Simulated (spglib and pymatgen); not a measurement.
Cu₃Sn: one structure

Given:

```
CELL_PARAMETERS angstrom
      5.50679     0.00000     0.00000
     -2.75339     4.76902     0.00000
      0.00000     0.00000     4.27269
ATOMIC_POSITIONS crystal
  Cu 0.15577 0.84423 0.75000
  Cu 0.84423 0.15577 0.25000
  Cu 0.31154 0.15577 0.25000
  Cu 0.68846 0.84423 0.75000
  Cu 0.15577 0.31154 0.75000
  Cu 0.84423 0.68846 0.25000
  Sn 0.33333 0.66667 0.25000
  Sn 0.66667 0.33333 0.75000
```

Task: What is the symmetry of this crystal? Give space group, standard cell and sites.

Result: Hexagonal, point group 6/mmm, Pearson symbol hP8; the primitive cell holds 8 atoms. Sites, in one of the equivalent choices of origin:

Space group P6₃/mmc (No. 194); a = b = 5.5068 Å, c = 4.2727 Å, α = β = 90.00°, γ = 120.00°

```
atom  site  symmetry       x       y       z
----  ----  --------  ------  ------  ------
Cu      6h       mm2  0.3115  0.1558  0.2500
Sn      2c      -6m2  0.3333  0.6667  0.2500
```

The structure is the DFT-relaxed one (GGA, GGA+U or r2SCAN) of Materials Project entry mp-13138. (spglib and pymatgen; tolerance 0.01 Å.)
